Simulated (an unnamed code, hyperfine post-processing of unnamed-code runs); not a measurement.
# Fermi-contact shifts in Li2VSiCO7, part 2 of 2

Wanted: contact shifts and dipolar anisotropies of 7Li, 13C and 29Si in paramagnetic Li2VSiCO7 at 330 K.

DFT, PBEsol+U, plane-wave PAW, default files, collinear spin, scalar-relativistic.

So far. Step 2 (Saturated spin state): Spin density in the ac plane at fractional y = 0.249, with atoms of V and Si and O and C and Li within 0.2 Å of it.

## Step 4: Other levels of theory

Spin transfer to the ligands hangs on how far the functional delocalises the open shell, so other levels show how much the fields depend on it.

Contact fields (T) with all moments parallel; times on 4 threads of Intel Xeon Platinum 8375C at 2.90GHz (Ice Lake), shared host.

| level | moment (μB) | time | Li(1) | Li(2) | C | Si | O(1) | O(2) |
| --- | --- | --- | --- | --- | --- | --- | --- | --- |
| PBEsol +U V 3.25 eV | 2.00 | 62 s | 0.0124 | 0.0175 | 0.310 | 1.85 | -0.540 | -0.563 |
| LDA +U V 4 eV | 2.00 | 44 s | 0.0111 | 0.0169 | 0.297 | 1.76 | -0.694 | -0.625 |
| PBEsol +U V 2 eV | 2.00 | 47 s | 0.0151 | 0.0209 | 0.327 | 2.06 | -0.449 | -0.452 |

## Step 5: Scaling to the paramagnet

The shift is δ = B · g μB (S + 1) / (3 k_B (T − Θ)) with g = 2; at 330 K and Θ = 0 K one tesla gives 2035 ppm. The anisotropy is a sum over point dipoles on the V ions, scaled alike; on atoms bound to V, spin in their own p shell adds an anisotropy that this leaves out.

| site | nucleus | δ_iso (ppm) | reduced anisotropy (ppm) | asymmetry |
| --- | --- | --- | --- | --- |
| Li(1) | 7Li | 25 | 59 | 0.52 |
| Li(2) | 7Li | 36 | -76 | 0.37 |
| C | 13C | 632 | 250 | 0.10 |
| Si | 29Si | 3760 | -84 | 0.90 |
| O(1) | 17O | -1100 | 499 | 0.11 |
| O(2) | 17O | -1150 | 652 | 0.11 |
| O(3) | 17O | -196 | 434 | 0.05 |
| O(4) | 17O | -204 | 554 | 0.02 |
| O(5) | 17O | -215 | 432 | 0.16 |
| O(6) | 17O | -92 | 69 | 0.06 |
| O(7) | 17O | -462 | 430 | 0.01 |

The reduced anisotropy is δ_zz − δ_iso, with zz the principal value farthest from δ_iso. The Weiss constant adds its own doubt: exchange couplings from semilocal functionals with a U can miss even their sign, and a Θ lower by 100 K would lower every shift by 23 %.

17O MAS at 4.7 T (27.1 MHz), 62.5 kHz, 330 K; contact and dipolar shift alone, no orbital or quadrupolar part; lines under 1.5 % of the strongest are left out. Lines of the NMR spectrum (strongest = 100):

| position (ppm) | label | intensity |
| --- | --- | --- |
| -1146.1 | O(2) centre | 99 |
| -1099.7 | O(1) centre | 99 |
| -461.9 | O(7) centre | 99 |
| -215.0 | O(5) centre | 99 |
| -203.9 | O(4) centre | 99 |
| -195.8 | O(3) centre | 99 |
| -92.1 | O(6) centre | 100 |

## Step 6: A run that failed

One trial run was spoilt on purpose (a mesh with a zero or a mesh and a spacing).

File input.yaml:

```yaml
crystal:
  lattice:
    - [5.1563656772, 0.0, 0.0]
    - [0.0, 6.3997025061, 0.0]
    - [-0.8869253027, 0.0, 8.2543758715]
  atoms:
    - { symbol: V, position: [0.1873686761, 0.2564943091, 0.3275490344], spin: 1.0 }
    - { symbol: V, position: [0.8126313239, 0.7564943091, 0.6724509656], spin: 1.0 }
    - { symbol: Si, position: [0.2713918147, 0.7491910681, 0.4226245141] }
    - { symbol: Si, position: [0.7286081853, 0.2491910681, 0.5773754859] }
    - { symbol: O, position: [0.5828618615, 0.7799763074, 0.4785275789] }
    - { symbol: O, position: [0.4171381385, 0.2799763074, 0.5214724211] }
    - { symbol: O, position: [0.8848482119, 0.2273689457, 0.4150116888] }
    - { symbol: O, position: [0.1151517881, 0.7273689457, 0.5849883112] }
    - { symbol: O, position: [0.1594410784, 0.9401637001, 0.3047037993] }
    - { symbol: O, position: [0.8405589216, 0.4401637001, 0.6952962007] }
    - { symbol: O, position: [0.2072108704, 0.5478202111, 0.3025607728] }
    - { symbol: O, position: [0.7927891296, 0.0478202111, 0.6974392272] }
    - { symbol: O, position: [0.4819290593, 0.210805709, 0.185730796] }
    - { symbol: O, position: [0.5180709407, 0.710805709, 0.814269204] }
    - { symbol: O, position: [0.582676163, 0.7766560104, 0.0823317234] }
    - { symbol: O, position: [0.417323837, 0.2766560104, 0.9176682766] }
    - { symbol: O, position: [0.0857007361, 0.2676767569, 0.0762392732] }
    - { symbol: O, position: [0.9142992639, 0.7676767569, 0.9237607268] }
    - { symbol: C, position: [0.3322154492, 0.2504896786, 0.052480216] }
    - { symbol: C, position: [0.6677845508, 0.7504896786, 0.947519784] }
    - { symbol: Li, position: [0.7330085552, 0.9523023261, 0.2748175302] }
    - { symbol: Li, position: [0.2669914448, 0.4523023261, 0.7251824698] }
    - { symbol: Li, position: [0.1985802914, 0.7507774774, 0.1039490524] }
    - { symbol: Li, position: [0.8014197086, 0.2507774774, 0.8960509476] }
magnetization:
  spin_polarized: true
kpoints:
  mp_grid: { grid: [5, 4, 3], kspacing: 0.3 }
scf:
  lower_state_search: "off"
  occupations: { method: fermi_dirac, width: 0.02 }
  max_iter: 80
hamiltonian:
  xc: pbesol
  hubbard: [{ species: V, l: d, u_eff: 3.25 }]
output:
  efg:
    contact_densities: true
    quadrupole_moments_barn: { V: -0.052, O: -0.02558, Li: -0.0401 }
  forces: true
```

Command:

```bash
$ dft run input.yaml --threads 4 --pin off --max-ram 16384MiB --backend cpu --events-out ev --progress --plain --runs-dir out
```

Log:

```text
Error: invalid value for `kpoints.mp_grid.kspacing`: mutually exclusive with `grid` — set one or the other
```

Run time: 0.11 s. Hardware: 4 threads of Intel Xeon Platinum 8375C at 2.90GHz (Ice Lake), shared host; peak memory 0.12 GiB.

The program refused it. It gives no fields.

## Step 7: What came out

- spin of V: 0.50
- Weiss constant, mean field (rough, not used): 8 K
- 7Li contact shift at 330 K, Θ = 0 K: 25, 36 ppm
- 13C contact shift at 330 K, Θ = 0 K: 632 ppm
- 29Si contact shift at 330 K, Θ = 0 K: 3760 ppm
- 17O contact shift at 330 K, Θ = 0 K: -1100, -1150, -196, -204, -215, -92, -462 ppm

**Reading.** At 330 K the V moments shift 7Li on Li(1) by 25 ppm, 7Li on Li(2) by 36 ppm, 13C on C by 632 ppm, 29Si on Si by 3760 ppm, 17O on O(1) by -1100 ppm and 17O on O(2) by -1150 ppm, scaled with a pure Curie law. No measured Weiss constant is at hand, and the one from single flips is too rough to scale with, so the shifts are given for a pure Curie law; each 30 K of Θ would move them by about 9 %. The calculated Θ of 8 K would multiply them by 1.03. Over the levels shown that keep the moment, the field at Li(1) runs from 0.0111 T (LDA +U V 4 eV) to 0.0151 T (PBEsol +U V 2 eV). All this holds only well above the ordering temperature and the strongest exchange, neither of which is computed. The orbital (chemical) shift and the pseudocontact shift from g anisotropy are not included. The moment is taken as spin only; V in this state can carry an orbital part, which tends to lower the real effective moment. For anions bound to the magnetic ion the point-dipole anisotropy lacks the spin in their own p orbitals, and their lines are broad and relax fast. On O(2), O(3), O(4), O(5), O(6) and O(7) total and valence fields differ by over a quarter of the total (by up to 2.4 times the total); that core part hangs on the functional and on the program's treatment of the cores, and where it exceeds the total neither size nor sign of the shift is settled. The dipole sum is for a spherical crystallite; bulk susceptibility, which broadens real lines, and quadrupolar couplings are left out.

[Logs are printed without paths, hosts, clocks, repeated set-up lines and the standing remarks that a program may print on its own settings, such as how far it seeks lower states.]

[Hosts, paths, dates, database ids (printed as entryN), source tags and the programs' standing remarks are cut or masked in the printed files.]
